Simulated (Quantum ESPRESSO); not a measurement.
**Electric field gradients in Cs2LiGaF6**

```xyz
10
Lattice="6.3609 0.0000 0.0000 -3.1804 5.5087 0.0000 0.0000 0.0000 5.1796" Properties=species:S:1:pos:R:3 pbc="T T T"
Cs     3.1804     1.8362     3.7903
Cs     0.0000     3.6725     1.3893
Li     0.0000     0.0000     2.5898
Ga     0.0000     0.0000     0.0000
F      1.3200     0.7621     1.1876
F      1.8604     4.7466     3.9920
F      5.0408     0.7621     1.1876
F     -1.8604     4.7466     3.9920
F      3.1804     3.9844     1.1876
F      0.0000     1.5243     3.9920
```
The cell comes from the Materials Project (a computed structure). It is Cs2LiGaF6 in P-3m1; whether this form has been observed was not checked. Stability against distortions was not tested.

Computed: field gradients by the PAW reconstruction of the field gradient on a scalar-relativistic PBE ground state (a modified build of Quantum ESPRESSO, JTH datasets), 22.5 Ha, k-mesh 4×4×5 through Γ.

| site | site symmetry | Vzz (10²¹ V/m²) | η_Q | ∣C_Q∣ (MHz) |
|---|---|---|---|---|
| Cs (atoms 1, 2) | 3m | 3.71 | 0.00 | 0.31 (¹³³Cs) |
| Li (atom 3) | -3m | under 0.2 | – | under 0.19 (⁷Li) |
| Ga (atom 4) | -3m | -2.15 | 0.00 | 8.87 (⁶⁹Ga) |
| F (atoms 5, 6, 7, 8, 9, 10) | m | 8.66 | 0.22 | – |

Quadrupole moments taken as inputs (sizes, barn, from the tables of PySCF and pymatgen): ¹³³Cs 0.00343, ⁷Li 0.0401, ⁶⁹Ga 0.171.

Principal values are ordered |Vxx| ≤ |Vyy| ≤ |Vzz|, η = (Vxx − Vyy)/Vzz, and C_Q = eQVzz/h is given by its size. Cores are frozen. Against all-electron runs on small test molecules, this scheme's |Vzz| missed by −8 % on Ga, −6 to +4 % (−29 % in KF) on F. Cs had no test against all-electron runs. Spin–orbit coupling is left out, a limit on Cs. Static lattice: thermal averaging is not included.
